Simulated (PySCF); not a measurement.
SMILES [CH2][Si](C)(OC)OC, doublet, GFN2-xTB optimised geometry.

```
18

C     -1.55    -2.16     1.43
Si    -0.87    -1.18     0.00
C     -1.58     0.59     0.00
O      0.77    -1.18     0.00
C      1.63    -0.69     0.98
O     -1.31    -1.75    -1.45
C     -0.96    -2.96    -2.05
H     -2.49    -2.68     1.37
H     -1.14    -2.10     2.42
H     -1.14     1.18    -0.80
H     -1.35     1.09     0.94
H     -2.65     0.59    -0.13
H      1.41     0.35     1.22
H      2.65    -0.76     0.59
H      1.56    -1.29     1.90
H     -1.42    -3.80    -1.51
H     -1.33    -2.95    -3.08
H      0.12    -3.09    -2.05
```

Density from unrestricted B3LYP/def2-SVP in PySCF at that geometry.

Minimum of the electron density along straight lines between bonded atoms, close to the bond critical point (lines longer than 1.1 times the sum of covalent radii, or with two minima, are not listed):

| bond | length / Å | ρ at the minimum / e bohr⁻³ | ∇²ρ there / e bohr⁻⁵ | position (fraction from the first atom) |
|---|---|---|---|---|
| C1–Si2 | 1.860 | 0.116 | 0.39 | 0.62 |
| Si2–C3 | 1.907 | 0.112 | 0.31 | 0.38 |
| Si2–O4 | 1.638 | 0.125 | 1.02 | 0.41 |
| O4–C5 | 1.396 | 0.259 | -0.34 | 0.66 |
| Si2–O6 | 1.623 | 0.130 | 1.10 | 0.41 |
| O6–C7 | 1.398 | 0.257 | -0.33 | 0.66 |
| C1–H8 | 1.076 | 0.280 | -1.05 | 0.64 |
| C1–H9 | 1.077 | 0.279 | -1.04 | 0.63 |
| C3–H10 | 1.085 | 0.273 | -0.98 | 0.62 |
| C3–H11 | 1.085 | 0.272 | -0.96 | 0.62 |
| C3–H12 | 1.083 | 0.274 | -0.98 | 0.62 |
| C5–H13 | 1.093 | 0.282 | -1.07 | 0.63 |
| C5–H14 | 1.091 | 0.284 | -1.09 | 0.64 |
| C5–H15 | 1.093 | 0.282 | -1.06 | 0.63 |
| C7–H16 | 1.093 | 0.282 | -1.06 | 0.63 |
| C7–H17 | 1.091 | 0.284 | -1.09 | 0.64 |
| C7–H18 | 1.091 | 0.284 | -1.09 | 0.64 |
